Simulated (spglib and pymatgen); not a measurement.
**BaSr3: one structure**

The cell below is in an arbitrary setting: basis, origin, orientation and order of atoms are not standard.

```
BaSr3
1.0
   -4.38031     7.58692    -7.11881
  -13.14093     7.58692     7.11881
   -4.38031     7.58692     0.00000
Ba Sr
2 6
Direct
  0.05838   0.11067   0.85037
  0.89171   0.44400   0.01704
  0.56002   0.61231   0.84381
  0.39007   0.94236   0.02361
  0.56002   0.61231   0.34873
  0.89500   0.44729   0.50883
  0.39007   0.94236   0.51868
  0.05510   0.10739   0.35859
```

Find the space group, the conventional cell and the occupied Wyckoff positions.

Hexagonal, point group 6/mmm, Pearson symbol hP8; the primitive cell holds 8 atoms. Sites, in one of the equivalent choices of origin:

Space group P6₃/mmc (No. 194); a = b = 8.7606 Å, c = 7.1188 Å, α = β = 90.00°, γ = 120.00°

```json
[
 {"atom": "Ba", "site": "2d", "symmetry": "-6m2", "x": "0.6667", "y": "0.3333", "z": "0.2500"},
 {"atom": "Sr", "site": "6h", "symmetry": "mm2", "x": "0.1650", "y": "0.3300", "z": "0.2500"}
]
```

The structure is the DFT-relaxed one (GGA, GGA+U or r2SCAN) of Materials Project entry mp-984699. By spglib and pymatgen, symprec 0.01 Å.
